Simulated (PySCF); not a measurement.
CH4O2Si, SMILES O=C(O)[SiH3].

Geometry optimised at ωB97X-D3(BJ)/def2-SVP. One conformer was computed; it need not be the lowest.

Two levels are set side by side: PBE/def2-TZVPD (PySCF) and r2SCAN/def2-TZVPD (PySCF). Same geometry, gas phase. Differences are taken from unrounded values.

| quantity | r2SCAN | PBE | PBE minus r2SCAN |
|---|---|---|---|
| orbital gap (eV) | 5.01 | 4.52 | -0.49 |
| highest occupied level (eV) | -6.80 | -6.53 | 0.27 |
| lowest empty level (eV) | -1.78 | -2.01 | -0.22 |
| dipole moment (D) | 1.42 | 1.36 | -0.06 |
| mean polarisability (bohr³) | 50.5 | 52.9 | 2.4 |

Rough cost on one machine, each run with all the roots and properties that it gave: r2SCAN against PBE about 4 times.
